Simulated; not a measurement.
The molecule SiF-, multiplicity 3 (lowest of 2S+1 = 1, 3, 5 at CCSD(T)/def2-TZVPP on PBE0 minima; our sources give no spin for the ground state, which may be another).

Constants: fifth-degree fit in 1/R to seven points, most abundant isotopes. In def2 and cc sets the state is the lowest found near the PBE0 minimum, followed along R.

Cores are frozen in the correlated methods.

Programs: an electronic-structure code (Gaussian orbitals). Values without a source in brackets are computed.

Energies at CCSD/aug-cc-pV(T+d)Z:

| R (Å) | E (hartree) |
|---|---|
| 1.581802 | -388.79336830 |
| 1.624324 | -388.79660704 |
| 1.663444 | -388.79798240 |
| 1.707666 | -388.79808900 |
| 1.751889 | -388.79700406 |
| 1.802915 | -388.79464082 |
| 1.862445 | -388.79080362 |

Task: With a reduced mass of 11.3148 u, find the minimum, the force constant and the constants.

Result: A fifth-degree polynomial in 1/R puts the minimum at r_e = 1.6886 Å with force constant 297 N/m. Then ω_e = (1/2πc)√(k/μ) = 667 cm⁻¹ and B_e = h/(8π²cμr_e²) = 0.5225 cm⁻¹; the cubic and quartic terms give α_e = 0.0058 and ω_e x_e = 5.2 cm⁻¹.

The program is a first-principles code.
